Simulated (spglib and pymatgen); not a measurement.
**Sm2(Zn2Ge)3: a form to analyse**

The cell below is in an arbitrary setting: basis, origin, orientation and order of atoms are not standard.

```yaml
crystal:
  lattice:
    - [-2.75966, -4.71154, -6.61356]
    - [3.21473, 1.44100, -6.69348]
    - [0.76697, -0.57503, 13.06606]
  atoms:
    - { symbol: Ge, position: [0.55038, 0.45149, 0.58218] }
    - { symbol: Ge, position: [0.55038, 0.29929, 0.19812] }
    - { symbol: Ge, position: [0.55038, 0.45149, 0.96625] }
    - { symbol: Sm, position: [0.05038, 0.56742, 0.41551] }
    - { symbol: Sm, position: [0.05038, 0.56742, 0.74885] }
    - { symbol: Zn, position: [0.05038, 0.75720, 0.08218] }
    - { symbol: Zn, position: [0.05038, 0.18787, 0.89241] }
    - { symbol: Zn, position: [0.05038, 0.75720, 0.27196] }
    - { symbol: Zn, position: [0.55038, 0.64055, 0.86875] }
    - { symbol: Zn, position: [0.55038, 0.78086, 0.58218] }
    - { symbol: Zn, position: [0.55038, 0.78086, 0.29562] }
```

Problem. Find the space group, the conventional cell and the occupied Wyckoff positions.

Solution. Hexagonal, point group -6m2, Pearson symbol hP11; the primitive cell holds 11 atoms. Sites, in one of the equivalent choices of origin:

Space group P-62m (No. 189); a = b = 7.5640 Å, c = 4.0423 Å, α = β = 90.00°, γ = 120.00°

```
atom  site  symmetry       x       y       z
----  ----  --------  ------  ------  ------
Sm      2c      -6..  0.3333  0.6667  0.0000
Zn      3g       m2m  0.2866  0.2866  0.5000
Zn      3f       m2m  0.0000  0.1898  0.0000
Ge      3g       m2m  0.6159  0.6159  0.5000
```

The structure is the DFT-relaxed one (GGA, GGA+U or r2SCAN) of Materials Project entry mp-11668. Worked out with spglib and pymatgen to 0.01 Å.
